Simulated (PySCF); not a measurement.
Gas-phase reaction: SiH₄ + 2 C₃H₇ (n-propyl) + SiH₂ ⇌ 2 (CH₃)₃SiH

Energies from PySCF, thermal terms from the rigid-rotor harmonic-oscillator model, ideal gas at 1 bar. † marks an energy on the PBE0/def2-TZVP geometry and frequencies; other levels use their own. MP2 freezes the core. 6-31G* has spherical d functions here. Open shells (unrestricted): C₃H₇ (n-propyl) (multiplicity 2); the rest are closed-shell singlets. B3LYP is the form with VWN-RPA correlation. No R ln 2 is added for the mirror-image form of C₃H₇ (n-propyl). MP2 isn't extrapolated to the basis-set limit; its ΔH°(298 K) is -768.7 kJ in def2-SVP and -835.5 kJ in def2-TZVPP. The harmonic model lacks anharmonicity and excited electronic states, which grow with temperature; levels with a mode under 35 cm⁻¹ are left out. Internal rotation in C₃H₇ (n-propyl), (CH₃)₃SiH is treated as a harmonic vibration of one conformer, which makes the entropy rough.

ΔH° and ΔS° at 298 K: B3LYP/6-31G* -719 kJ, -322 J/K; HF/def2-TZVP† -619 kJ, -326 J/K; MP2/def2-TZVPP† -836 kJ, -326 J/K; PBE/def2-SVP -755 kJ, -322 J/K; PBE0/def2-SVP† -764 kJ, -326 J/K; r2SCAN/def2-TZVP† -790 kJ, -326 J/K.

Q: With the heat capacities included, give log10 K (1 bar) at 500, 1200, 1400, 1600, 2000 K from B3LYP/6-31G*, HF/def2-TZVP†, MP2/def2-TZVPP†, PBE/def2-SVP, PBE0/def2-SVP†, r2SCAN/def2-TZVP†.

A: 
```
T (K)  B3LYP/6-31G*  HF/def2-TZVP†  MP2/def2-TZVPP†  PBE/def2-SVP  PBE0/def2-SVP†  r2SCAN/def2-TZVP†
-----  ------------  -------------  ---------------  ------------  --------------  -----------------
500            58.4           47.8             70.4          62.2            62.8               65.6
1200           15.1           10.6             20.0          16.7            16.9               18.0
1400           10.7            6.9             14.9          12.2            12.3               13.2
1600            7.5            4.1             11.2           8.8             8.8                9.7
2000            3.0            0.3              5.9           4.1             4.1                4.7
```
